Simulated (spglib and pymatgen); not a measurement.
Space group P-3m1 (No. 164); a = b = 4.5565 Å, c = 6.9699 Å, α = β = 90.00°, γ = 120.00°

```
atom  site  symmetry       x       y       z
----  ----  --------  ------  ------  ------
Ba      1b      -3m.  0.0000  0.0000  0.5000
Mg      2d       3m.  0.3333  0.6667  0.1120
Fe      1a      -3m.  0.0000  0.0000  0.0000
H       6i       .m.  0.3188  0.1594  0.1364
H       2d       3m.  0.3333  0.6667  0.3908
```

### Question
List the spots of the zero-order Laue zone for the beam along [101].

### Answer
one of each Friedel pair, out to 0.80 1/Å (kinematic intensities, thin crystal, no double diffraction; above 0.5 % of the strongest):

| hkl | g (1/Å) | d (Å) | I (%) |
|---|---|---|---|
| 010 | 0.253 | 3.946 | 100 |
| 1 0 -1 | 0.291 | 3.434 | 5.5 |
| 1 -1 -1 | 0.291 | 3.434 | 56 |
| 1 1 -1 | 0.462 | 2.166 | 0.9 |
| 1 -2 -1 | 0.462 | 2.166 | 0.9 |
| 020 | 0.507 | 1.973 | 25 |
| 2 -1 -2 | 0.524 | 1.907 | 54 |
| 2 0 -2 | 0.582 | 1.717 | 13 |
| 2 -2 -2 | 0.582 | 1.717 | 71 |
| 1 2 -1 | 0.686 | 1.458 | 9.0 |
| 1 -3 -1 | 0.686 | 1.458 | 1.4 |
| 2 1 -2 | 0.729 | 1.371 | 31 |
| 2 -3 -2 | 0.729 | 1.371 | 14 |
| 030 | 0.760 | 1.315 | 38 |
| 3 -2 -3 | 0.797 | 1.255 | 4.5 |

Coordinates from mp-643264 of the Materials Project (computed, not measured). Analysis: spglib and pymatgen, 0.01 Å.
